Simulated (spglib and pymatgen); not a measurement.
```cif
data_Al8Fe8Tm8
_chemical_formula_sum 'Tm8 Al8 Fe8'
_space_group_name_H-M_alt 'Amm2'
_space_group_IT_number 38
_space_group_name_Hall 'A 2 -2'
_cell_length_a 8.50855
_cell_length_b 5.32762
_cell_length_c 9.26718
_cell_angle_alpha 90.000
_cell_angle_beta 90.000
_cell_angle_gamma 90.000
loop_
_atom_site_label
_atom_site_type_symbol
_atom_site_symmetry_multiplicity
_atom_site_Wyckoff_symbol
_atom_site_fract_x
_atom_site_fract_y
_atom_site_fract_z
_atom_site_occupancy
Tm1 Tm 4 c 0.18488 0.00000 0.66671 1
Tm2 Tm 4 c 0.30191 0.00000 0.33647 1
Al1 Al 2 a 0.00000 0.00000 0.16467 1
Al2 Al 4 e 0.50000 0.24539 0.08210 1
Al3 Al 2 b 0.50000 0.50000 0.33550 1
Fe1 Fe 4 c 0.23943 0.00000 0.99423 1
Fe2 Fe 4 d 0.00000 0.25142 0.42040 1
```

Task: Describe the stacking of atomic layers parallel to (010) and the surface mesh of an ideal cut.

Result: Surface mesh 8.509 Å × 9.267 Å, angle 90.0°, area 78.85 Å². The stacking repeats (up to a lateral shift) every 2.664 Å. Layers (atoms within 0.1 Å grouped), per mesh:

```csv
layer,height (Å),atoms,gap to next (Å)
1,0.00,Al2 Fe2 Tm4,1.33
2,1.33,Al2 Fe2,1.33
```

Structure: Materials Project mp-1216664, relaxed with DFT. (spglib and pymatgen; tolerance 0.01 Å.)
